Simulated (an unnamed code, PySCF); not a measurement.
Gas-phase reaction in SMILES: NC1CCCCC1 → [NH]C1CCCCC1 + H atom (the H-N bond at the site shown breaks; other sites are not compared here)
Geometries: B3LYP-D3(BJ)/def2-TZVP minima from the unnamed code, one conformer each, not searched for the lowest. Frequencies are from the unnamed code or PySCF.

Quantity: bond dissociation energy (enthalpy at 298 K, with B3LYP-D3(BJ) rigid-rotor harmonic-oscillator terms), in eV. Correlated levels leave the core frozen unless marked. UHF or UKS for open shells. Spin-orbit coupling is left out. No relativistic terms. Basis-set limits of correlation are two-point, X^-3; Hartree-Fock from the larger set. The bracket is a focal-point correction in the basis named.

```
level                                                     program  bond dissociation energy (eV)
-------------------------------------------------  --------------  -----------------------------
HF/cc-pVQZ                                                unnamed                           3.06
PBE-D4/def2-TZVPD                                 unnamed + dftd4                           4.18
revPBE-D3(BJ)/def2-TZVPD                          unnamed + dftd3                           4.08
revPBE/def2-TZVPD                                         unnamed                           4.04
r2SCAN-D3(BJ)/def2-TZVPD                          unnamed + dftd3                           4.10
B3LYP/def2-TZVPD                                          unnamed                           4.20
PBE0/def2-SVP                                             unnamed                           4.18
BHLYP/def2-TZVPD                                          unnamed                           4.13
HSE06-D4/def2-TZVPD                               unnamed + dftd4                           4.19
CAM-B3LYP-D3(BJ)/def2-TZVPD                       unnamed + dftd3                           4.27
LC-wPBE-D3(BJ)/def2-TZVPD                         unnamed + dftd3                           4.22
B2PLYP-D4/def2-TZVPD                              unnamed + dftd4                           4.25
B2PLYP/def2-TZVPD                                         unnamed                           4.24
RI-MP2/cc-pVQZ                                            unnamed                           4.48
SCS-MP2/6-31G*                                            unnamed                           3.93
SCS-MP2/cc-pVDZ                                           unnamed                           4.15
CCSD/6-31G                                                unnamed                           3.77
CCSD/cc-pVTZ                                              unnamed                           4.25
CCSD(T)/STO-3G                                            unnamed                           4.06
CCSD(T)/cc-pVDZ                                           unnamed                           4.07
RI-MP2/CBS(cc-pVTZ,cc-pVQZ)+[CCSD(T)-MP2]/cc-pVTZ         unnamed                           4.41
```
